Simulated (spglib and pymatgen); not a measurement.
Er₂GeRh₃ structure problem

Space group R-3m, hexagonal axes (No. 166); a = 5.543 Å, b = 5.543 Å, c = 11.701 Å, α = 90.00°, β = 90.00°, γ = 120.00°

```json
[
 {"atom": "Er", "site": "6c", "symmetry": "3m", "x": "0.0000", "y": "0.0000", "z": "0.3702"},
 {"atom": "Ge", "site": "3a", "symmetry": "-3m", "x": "0.0000", "y": "0.0000", "z": "0.0000"},
 {"atom": "Rh", "site": "9d", "symmetry": ".2/m", "x": "0.5000", "y": "0.5000", "z": "0.5000"}
]
```

Task: List the spots of the zero-order Laue zone for the beam along [001].

Result: one of each Friedel pair, out to 0.95 1/Å (kinematic intensities, thin crystal, no double diffraction; above 0.5 % of the strongest):

| hkl | g (1/Å) | d (Å) | I (%) |
|---|---|---|---|
| 2 -1 0 | 0.361 | 2.772 | 40 |
| 110 | 0.361 | 2.772 | 40 |
| 1 -2 0 | 0.361 | 2.772 | 40 |
| 300 | 0.625 | 1.600 | 16 |
| 3 -3 0 | 0.625 | 1.600 | 16 |
| 030 | 0.625 | 1.600 | 16 |
| 4 -2 0 | 0.722 | 1.386 | 100 |
| 220 | 0.722 | 1.386 | 100 |
| 2 -4 0 | 0.722 | 1.386 | 100 |
| 5 -1 0 | 0.955 | 1.048 | 7.2 |
| 5 -4 0 | 0.955 | 1.048 | 7.2 |
| 410 | 0.955 | 1.048 | 7.2 |
| 4 -5 0 | 0.955 | 1.048 | 7.2 |
| 140 | 0.955 | 1.048 | 7.2 |
| 1 -5 0 | 0.955 | 1.048 | 7.2 |

Coordinates from mp-1076961 of the Materials Project (computed, not measured). By spglib and pymatgen, symprec 0.01 Å.
